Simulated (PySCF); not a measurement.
Gas-phase reaction: C2HF5 + 2 C5H8 (cyclic) → 5 HF + 6 C2H2 (acetylene)

Energies from PySCF (xtb for GFN2), thermal terms from the rigid-rotor harmonic-oscillator model, ideal gas at 1 bar. † marks an energy on the PBE0/def2-TZVP geometry and frequencies; other levels use their own. MP2 freezes the core. All species are closed-shell singlets. MP2 isn't extrapolated to the basis-set limit; its ΔH°(298 K) is 1221.3 kJ in def2-SVP and 1054.8 kJ in def2-TZVPP. The harmonic model lacks anharmonicity and excited electronic states, which grow with temperature; levels with a mode under 35 cm⁻¹ are left out. Internal rotation in C2HF5 is treated as a harmonic vibration of one conformer, which makes the entropy rough.

ΔH° and ΔS° at 298 K: BLYP/def2-TZVP† 945 kJ, 1157 J/K; GFN2-xTB 1490 kJ, 1151 J/K; HF/def2-TZVP† 1040 kJ, 1157 J/K; M06-2X/def2-TZVP† 1156 kJ, 1157 J/K; MP2/def2-TZVPP† 1055 kJ, 1157 J/K.

### Question
With the heat capacities included, give log10 K (1 bar) at 500, 600, 1000, 1400, 2500 K from BLYP/def2-TZVP†, GFN2-xTB, HF/def2-TZVP†, M06-2X/def2-TZVP†, MP2/def2-TZVPP†.

### Answer
| T (K) | BLYP/def2-TZVP† | GFN2-xTB | HF/def2-TZVP† | M06-2X/def2-TZVP† | MP2/def2-TZVPP† |
|---|---|---|---|---|---|
| 500 | -37.6 | -94.7 | -47.5 | -59.5 | -49.0 |
| 600 | -20.7 | -68.4 | -28.9 | -39.0 | -30.2 |
| 1000 | 13.2 | -15.6 | 8.3 | 2.3 | 7.5 |
| 1400 | 27.5 | 6.7 | 24.0 | 19.7 | 23.4 |
| 2500 | 42.4 | 30.5 | 40.4 | 38.0 | 40.1 |
